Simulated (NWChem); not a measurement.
System: CH4Cl2OSi; SMILES C[Si](O)(Cl)Cl

```xyz
9

C      1.6853     0.0029     1.2397
Si     0.3722     0.0006    -0.0705
O      1.1068     0.0000    -1.5433
Cl    -0.8562     1.6673     0.1107
Cl    -0.8542    -1.6674     0.1126
H      2.3154    -0.8871     1.1389
H      1.2436     0.0072     2.2407
H      2.3177     0.8905     1.1325
H      0.5495    -0.0035    -2.3351
```
Atoms are numbered in this order, from 1.

Results from NWChem. Geometry optimised at B3LYP/6-31G*; all other runs use it. Pople sets run with spherical d functions.

```tsv
quantity	level	value
vertical, lowest state with f > 0.02, singlet (eV)	CAM-B3LYP/def2-SVPD, TDA	8.19
cavity-dispersion-structure term (kcal/mol) in n-hexane	B3LYP/6-31G*, SMD	-2.5
anisotropy (bohr³), static	CAM-B3LYP/def2-SVPD	___
vertical ionisation energy, ΔSCF (eV)	CAM-B3LYP/def2-SVP	11.41
dipole (D)	B3LYP/6-31G*	___
highest harmonic frequency (cm⁻¹)	B3LYP/6-31G*	___
```

Task: Complete the blanks.

Result: 
- anisotropy (bohr³), static, value: 9.4
- dipole (D), value: 1.41
- highest harmonic frequency (cm⁻¹), value: 3797
